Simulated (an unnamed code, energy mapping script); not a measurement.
**Spin model of InGaCoS4 monolayer from collinear orders**

How strongly do the moments of InGaCoS4 monolayer couple under PBEsol+U (2.8 eV)? The plan is to run several orders and fit a Heisenberg model.

Calculated with the unnamed code; PBEsol with U = 2.8 eV on Co d, ortho-atomic projectors, broyden mixing with step 0.1; plane waves, U on orthogonalised atomic orbitals unless named otherwise, collinear spin, no spin–orbit coupling.

### Step 1. Set-up

The cell holds 7 atoms: 1 In, 4 S, 1 Co and 1 Ga. Its edges and angles: a = 3.693 Å, b = 3.693 Å, c = 24.188 Å, α = 90.0°, β = 90.0°, γ = 120.0°. It derives from InGaCoS4. one layer cut from the bulk crystal, unrelaxed, 15 A of vacuum. Vacuum lies along c.

The cell comes from a database of computed structures, and need not be the one that the compound takes in experiment.

The U corrects the self-interaction that lets semilocal functionals spread d and f electrons too far. Its value here is typed, not computed. Settings are also changed on purpose: broyden mixing with step 0.1.

### Step 2. Seed run in the crystal's own cell

A corrected shell can settle in several orbital fillings. One parallel run, with an occupation width a fifth wider than the orders use, therefore is to supply the occupation matrices.

Input file input.yaml:

```yaml
crystal:
  lattice:
    - [3.693168899, -2.89e-07, 0.0]
    - [-1.8465842, 3.198378232, 0.0]
    - [0.0, 0.0, 24.18827]
  atoms:
    - { symbol: In, position: [0.0, 0.0, 0.636235] }
    - { symbol: S, position: [0.333333333, 0.666666667, 0.689932] }
    - { symbol: S, position: [0.0, 0.0, 0.533794] }
    - { symbol: Co, position: [0.666666667, 0.333333333, 0.489178], spin: 3.0 }
    - { symbol: S, position: [0.333333333, 0.666666667, 0.446204] }
    - { symbol: Ga, position: [0.333333333, 0.666666667, 0.352331] }
    - { symbol: S, position: [0.0, 0.0, 0.310068] }
magnetization:
  spin_polarized: true
kpoints:
  mp_grid: { grid: [11, 11, 1] }
hamiltonian:
  xc: pbesol
  hubbard:
    sites: [{ species: Co, l: d, u_eff: 2.8 }]
    projectors: ortho-atomic
scf:
  occupations: { method: fermi_dirac, width: 0.06 }
  mixing: { algorithm: broyden, beta: 0.1 }
output:
  eigenvalues: true
```

Launch:

```
> dft run input.yaml --threads 4 --pin off --max-ram 8192MiB --backend cpu --events-out ev --progress --plain --runs-dir out
```

Numbers of over 12 decimals in the logs are rounded to 6 here.

What it wrote:

```text
Engine: dft, aarch64-unknown-linux-gnu
Pseudopotentials: kind: paw
Pseudopotential: In, paw, valence charge 13, recommended cutoff 420 eV (normal), In.paw
Pseudopotential: S, paw, valence charge 6, recommended cutoff 420 eV (normal), S.paw
Pseudopotential: Co, paw, valence charge 17, recommended cutoff 420 eV (normal), Co.paw
Pseudopotential: Ga, paw, valence charge 13, recommended cutoff 420 eV (normal), Ga.paw
Functional definition: PBEsol
  exchange = pbesol_x
  correlation = pbesol_c
Crystal: 7 atoms, lattice volume = 285.715 Å³
Basis set: ecut = 420 eV, 5589 PW (Γ)
Bands: 42, of which v1, the nominal top of the filled ones, is band 34 counted from 1 (33 counted from 0)
Symmetry: 6 space group operations
Space group: P3m1 (ITA 156), of the structure as read, at distance tolerance 6.6e-5 Å
Magnetic group: BNS 156.49 (UNI 1279), of the structure as read, at distance tolerance 6.6e-5 Å
k-points: 16 of 121 (time reversal used)
Non-local potential: In, projectors of the file, l = 0: 2, l = 1: 2, l = 2: 2, l = 3: 2
Non-local potential: S, projectors of the file, l = 0: 2, l = 1: 2, l = 2: 2
Non-local potential: Co, projectors of the file, l = 0: 3, l = 1: 2, l = 2: 3, l = 3: 1
Non-local potential: Ga, projectors of the file, l = 0: 2, l = 1: 2, l = 2: 3, l = 3: 1
PAW form: soft (Blöchl's): semilocal exchange-correlation on the pseudo side does not see the compensation charge
PAW frozen core: In, regenerated for the run's functional, and the local potential with it (the file was generated under x = pbe(κ = 0.804, μ = 0.219515), c = pbe(β = 0.066725))
PAW frozen core: S, regenerated for the run's functional, and the local potential with it (the file was generated under x = pbe(κ = 0.804, μ = 0.219515), c = pbe(β = 0.066725))
PAW frozen core: Co, regenerated for the run's functional, and the local potential with it (the file was generated under x = pbe(κ = 0.804, μ = 0.219515), c = pbe(β = 0.066725))
PAW frozen core: Ga, regenerated for the run's functional, and the local potential with it (the file was generated under x = pbe(κ = 0.804, μ = 0.219515), c = pbe(β = 0.066725))
PAW one-centre angular grid: In, 590 points (default); XC on 64 Gauss nodes
PAW one-centre angular grid: S, 110 points (default); XC on 64 Gauss nodes
PAW one-centre angular grid: Co, 590 points (default); XC on 64 Gauss nodes
PAW one-centre angular grid: Ga, 590 points (default); XC on 64 Gauss nodes
Initial density: superposition of atomic densities (neutral atoms: chi_scale 0, normalization atom)
Starting moments: Σ|m| = 3 μB on 1 of 7 sites
Initial wavefunctions: pseudopotential atomic-orbital guess
Functional: x = pbesol(κ = 0.804, μ = 0.123457), c = pbesol(β = 0.046)
[...]
SCF iter   5: F=—  HF=-17902.307844 eV  |F-HF|=—  |Δ(HF+E_count)|=   2.04e-2  Δρ=1.33e-2 (↑1.33e-2 ↓8.86e-3)  dr2=6.52e-1  dr2_m=1.25e-1  M=2.387 μB ∫|m|=2.455 μB  β_m=0.10  ethr=1.88e-3  ⟨swp⟩=2.5  Hψ=1776  notcnv=0  defer=84  κ⁻¹=1.2e-3(r=4)
SCF iter   6: F=—  HF=-17902.388675 eV  |F-HF|=—  |Δ(HF+E_count)|=   8.08e-2  Δρ=2.42e-2 (↑1.15e-2 ↓2.42e-2)  dr2=9.19e-1  dr2_m=7.90e-1  M=1.766 μB ∫|m|=1.967 μB  β_m=0.10  ethr=9.73e-4  ⟨swp⟩=3.1  Hψ=2104  notcnv=0  defer=68  κ⁻¹=2.3e-4(r=5)
SCF iter   7: F=—  HF=-17902.430196 eV  |F-HF|=—  |Δ(HF+E_count)|=   4.15e-2  Δρ=2.09e-2 (↑1.14e-2 ↓2.09e-2)  dr2=3.28e-1  dr2_m=6.52e-1  M=1.724 μB ∫|m|=1.973 μB  β_m=0.10  ethr=9.73e-4  ⟨swp⟩=2.8  Hψ=1697  notcnv=0  defer=74  κ⁻¹=1.9e-4(r=6)
SCF iter   8: F=—  HF=-17902.493971 eV  |F-HF|=—  |Δ(HF+E_count)|=   6.38e-2  Δρ=1.68e-2 (↑1.11e-2 ↓1.68e-2)  dr2=1.68e-1  dr2_m=5.00e-1  M=1.750 μB ∫|m|=1.995 μB  β_m=0.10  ethr=4.90e-4  ⟨swp⟩=2.0  Hψ=1612  notcnv=0  defer=84  κ⁻¹=5.5e-5(r=7)
SCF iter   9: F=—  HF=-17902.555429 eV  |F-HF|=—  |Δ(HF+E_count)|=   6.15e-2  Δρ=1.51e-2 (↑1.08e-2 ↓1.51e-2)  dr2=7.13e-2  dr2_m=4.37e-1  M=1.717 μB ∫|m|=1.991 μB  β_m=0.10  ethr=2.51e-4  ⟨swp⟩=1.6  Hψ=1290  notcnv=0  defer=84  κ⁻¹=1.4e-5(r=8)
SCF iter  10: F=—  HF=-17902.612465 eV  |F-HF|=—  |Δ(HF+E_count)|=   5.70e-2  Δρ=1.30e-2 (↑1.11e-2 ↓1.30e-2)  dr2=1.16e-2  dr2_m=3.77e-1  M=1.693 μB ∫|m|=1.994 μB  β_m=0.10  ethr=1.06e-4  ⟨swp⟩=1.9  Hψ=1522  notcnv=0  defer=83  κ⁻¹=1.1e-5(r=8)
[...]
spin-set hold released at iteration 15 (site moments' squared step at or under half its running peak, from the soft ceiling on): the magnetisation degrees of freedom join the quasi-Newton model from the next iteration; the mixer history was flushed
[...]
SCF 1 converged in 41 iterations: F = -17902.877458 eV  dr2 = 4.89e-9
[...]
Following the negative reading down, search 1: the free energy F (with its fill's electron-count term) along its direction. At the converged state itself: F - F(close) = -1.091e-11 eV
  point 1 (+, 4.0e-4 eV away): F - F(close) = -8.763e-5 eV
  point 2 (+, 1.6e-3 eV away): F - F(close) = -3.376e-4 eV
  point 3 (+, 6.4e-3 eV away): F - F(close) = -1.259e-3 eV
  point 4 (+, 2.6e-2 eV away): F - F(close) = -4.409e-3 eV
  point 5 (+, 1.0e-1 eV away): F - F(close) = -1.486e-2 eV
  point 6 (+, 4.1e-1 eV away): F - F(close) = -3.869e-2 eV
  point 7 (+, 1.6e0 eV away): F - F(close) = +1.471e-1 eV
  point 8 (-, 2.6e-2 eV away): F - F(close) = -6.796e-3 eV
  point 9 (-, 1.0e-1 eV away): F - F(close) = -2.843e-2 eV
  point 10 (-, 4.1e-1 eV away): F - F(close) = -7.562e-2 eV
  point 11 (-, 1.6e0 eV away): F - F(close) = -1.505e-2 eV
[...]
Starting moments: Σ|m| = 3 μB on 1 of 7 sites; this step starts from the density that it was given
[...]
spin=Collinear: Resta preconditioning applied to the charge; magnetization (m = ρ↑ − ρ↓) channel mixes plain (no charge-response kernel on spin).
[...]
SCF 2 converged in 22 iterations: F = -17903.153246 eV  dr2 = 3.34e-8
[...]
The result is that of the SCF that stage 1 started: 0.28 eV lower in free energy than the state whose close was followed first; 41 iterations were spent on what was left
Symmetry: 2 space group operations
k-points: 36 of 121 (time reversal used)
[...]
SCF 3 converged in 7 iterations: F = -17903.153246 eV  dr2 = 2.75e-8
[...]
```

Wall time 6.8 min (4 threads of Arm Neoverse V1, shared host); peak memory 2 GiB.

Reading the cycles: dr2 is the Hartree energy of the density residual (eV), the measure of convergence; HF is the Harris–Foulkes estimate of the energy, which meets the free energy F at convergence.

The run was stopped unfinished when the time set aside for it ran out, so what it printed is not taken as a result.

No matrices came of it, so the orders below start without them.

### Step 3. Run 1 (parallel; cell A, 14 atoms)

The parallel order is the zero of energy for this cell and mesh.

Input file input.yaml:

```yaml
crystal:
  lattice:
    - [3.693168899, -2.89e-07, 0.0]
    - [-3.6931684, 6.396756464, 0.0]
    - [0.0, 0.0, 24.18827]
  atoms:
    - { symbol: In, position: [0.0, 0.0, 0.636235] }
    - { symbol: In, position: [0.0, 0.5, 0.636235] }
    - { symbol: S, position: [0.333333333, 0.333333334, 0.689932] }
    - { symbol: S, position: [0.333333333, 0.833333333, 0.689932] }
    - { symbol: S, position: [0.0, 0.0, 0.533794] }
    - { symbol: S, position: [0.0, 0.5, 0.533794] }
    - { symbol: Co, position: [0.666666667, 0.166666666, 0.489178], spin: 3.0 }
    - { symbol: Co, position: [0.666666667, 0.666666667, 0.489178], spin: 3.0 }
    - { symbol: S, position: [0.333333333, 0.333333334, 0.446204] }
    - { symbol: S, position: [0.333333333, 0.833333333, 0.446204] }
    - { symbol: Ga, position: [0.333333333, 0.333333334, 0.352331] }
    - { symbol: Ga, position: [0.333333333, 0.833333333, 0.352331] }
    - { symbol: S, position: [0.0, 0.0, 0.310068] }
    - { symbol: S, position: [0.0, 0.5, 0.310068] }
magnetization:
  spin_polarized: true
kpoints:
  mp_grid: { grid: [12, 6, 1] }
hamiltonian:
  xc: pbesol
  hubbard:
    sites: [{ species: Co, l: d, u_eff: 2.8 }]
    projectors: ortho-atomic
scf:
  occupations: { method: fermi_dirac, width: 0.05 }
  mixing: { algorithm: broyden, beta: 0.1 }
output:
  eigenvalues: true
```

What it wrote:

```text
[... 9 set-up lines left out ...]
Crystal: 14 atoms, lattice volume = 571.431 Å³
Basis set: ecut = 420 eV, 11185 PW (Γ)
Bands: 84, of which v1, the nominal top of the filled ones, is band 67 counted from 1 (66 counted from 0)
Symmetry: 4 space group operations
Space group: P3m1 (ITA 156), of the structure as read, at distance tolerance 8.3e-5 Å
Magnetic group: BNS 156.49 (UNI 1279), of the structure as read, at distance tolerance 8.3e-5 Å
k-points: 25 of 72 (time reversal used)
[... 14 set-up lines left out ...]
Starting moments: Σ|m| = 6 μB on 2 of 14 sites
[... 2 set-up lines left out ...]
[...]
SCF iter   5: F=—  HF=-35804.600571 eV  |F-HF|=—  |Δ(HF+E_count)|=   7.94e-2  Δρ=1.35e-2 (↑1.35e-2 ↓9.04e-3)  dr2=1.26e0  dr2_m=2.79e-1  M=4.714 μB ∫|m|=4.861 μB  β_m=0.10  ethr=2.26e-3  ⟨swp⟩=2.6  Hψ=5289  notcnv=0  defer=399  κ⁻¹=1.1e-3(r=4)
SCF iter   6: F=—  HF=-35804.779032 eV  |F-HF|=—  |Δ(HF+E_count)|=   1.78e-1  Δρ=2.39e-2 (↑1.16e-2 ↓2.39e-2)  dr2=1.83e0  dr2_m=1.56e0  M=3.527 μB ∫|m|=3.943 μB  β_m=0.10  ethr=9.39e-4  ⟨swp⟩=3.1  Hψ=6230  notcnv=0  defer=378  κ⁻¹=1.6e-4(r=5)
SCF iter   7: F=—  HF=-35804.875005 eV  |F-HF|=—  |Δ(HF+E_count)|=   9.60e-2  Δρ=2.14e-2 (↑1.13e-2 ↓2.14e-2)  dr2=7.76e-1  dr2_m=1.33e0  M=3.437 μB ∫|m|=3.942 μB  β_m=0.10  ethr=9.39e-4  ⟨swp⟩=2.2  Hψ=4753  notcnv=0  defer=408  κ⁻¹=1.5e-4(r=6)
SCF iter   8: F=—  HF=-35804.987715 eV  |F-HF|=—  |Δ(HF+E_count)|=   1.13e-1  Δρ=1.62e-2 (↑1.12e-2 ↓1.62e-2)  dr2=2.56e-1  dr2_m=9.62e-1  M=3.514 μB ∫|m|=4.012 μB  β_m=0.10  ethr=5.79e-4  ⟨swp⟩=2.0  Hψ=4737  notcnv=0  defer=413  κ⁻¹=4.4e-5(r=7)
SCF iter   9: F=—  HF=-35805.123629 eV  |F-HF|=—  |Δ(HF+E_count)|=   1.36e-1  Δρ=1.50e-2 (↑1.06e-2 ↓1.50e-2)  dr2=1.72e-1  dr2_m=8.51e-1  M=3.453 μB ∫|m|=3.996 μB  β_m=0.10  ethr=1.91e-4  ⟨swp⟩=1.5  Hψ=3964  notcnv=0  defer=419  κ⁻¹=9.7e-6(r=8)
SCF iter  10: F=—  HF=-35805.233708 eV  |F-HF|=—  |Δ(HF+E_count)|=   1.10e-1  Δρ=1.24e-2 (↑1.08e-2 ↓1.24e-2)  dr2=1.84e-2  dr2_m=7.03e-1  M=3.431 μB ∫|m|=4.020 μB  β_m=0.10  ethr=1.28e-4  ⟨swp⟩=2.2  Hψ=4841  notcnv=0  defer=419  κ⁻¹=1.6e-5(r=8)
[...]
spin-set hold released at iteration 15 (site moments' squared step at or under half its running peak, from the soft ceiling on): the magnetisation degrees of freedom join the quasi-Newton model from the next iteration; the mixer history was flushed
[...]
SCF 1 converged in 40 iterations: F = -35805.740321 eV  dr2 = 1.24e-8
[...]
Following the negative reading down, search 1: the free energy F (with its fill's electron-count term) along its direction. At the converged state itself: F - F(close) = -1.164e-10 eV
  point 1 (+, 4.0e-4 eV away): F - F(close) = -1.072e-4 eV
  point 2 (+, 1.6e-3 eV away): F - F(close) = -4.419e-4 eV
  point 3 (+, 6.4e-3 eV away): F - F(close) = -1.831e-3 eV
  point 4 (+, 2.6e-2 eV away): F - F(close) = -7.655e-3 eV
  point 5 (+, 1.0e-1 eV away): F - F(close) = -3.137e-2 eV
  point 6 (+, 4.1e-1 eV away): F - F(close) = -9.847e-2 eV
  point 7 (+, 1.6e0 eV away): F - F(close) = -2.129e-2 eV
  point 8 (-, 2.6e-2 eV away): F - F(close) = -5.825e-3 eV
  point 9 (-, 1.0e-1 eV away): F - F(close) = -1.922e-2 eV
  point 10 (-, 4.1e-1 eV away): F - F(close) = -5.940e-2 eV
  point 11 (-, 1.6e0 eV away): F - F(close) = +5.321e-3 eV
[...]
Starting moments: Σ|m| = 6 μB on 2 of 14 sites; this step starts from the density that it was given
[...]
SCF 2 converged in 9 iterations: F = -35806.302277 eV  dr2 = 3.01e-8
[...]
The result is that of the SCF that stage 1 started: 0.56 eV lower in free energy than the state whose close was followed first; 54 iterations were spent on what was left
[...]
spin=Collinear: Resta preconditioning applied to the charge; magnetization (m = ρ↑ − ρ↓) channel mixes plain (no charge-response kernel on spin).
[...]
SCF 3 converged in 8 iterations: F = -35806.302277 eV  dr2 = 2.63e-9
[...]
```

It took 35 min on 4 threads; peak memory 5 GiB.

The run was stopped unfinished when the time set aside for it ran out, so what it printed is not taken as a result.

### Step 4. Mapping onto a Heisenberg model

Each energy difference is a sum of couplings weighted by the pairs that the order reverses. A few near shells are fitted to the differences by least squares. Energies are those extrapolated to zero occupation width, not the free energies F.

No pair of orders in one cell converged with its signs kept, so no coupling can be fitted.

### Step 5. Outcome

```json
{
  "couplings": "not obtained"
}
```

In words: The runs did not converge or finish, so there are no energies to compare.

[Logs and program files are shortened in this print: banners, set-up blocks, solver, clock and traceback lines can be left out without a mark of their own.]

[Logs are printed without paths, hosts, clocks, repeated set-up lines and the standing remarks that a program may print on its own settings, such as how far it seeks lower states.]

[Hosts, paths, dates, database ids (printed as entryN), source tags and the programs' standing remarks are cut or masked in the printed files.]

[Where a cell is said to come from a database of computed structures, the database is the Materials Project.]
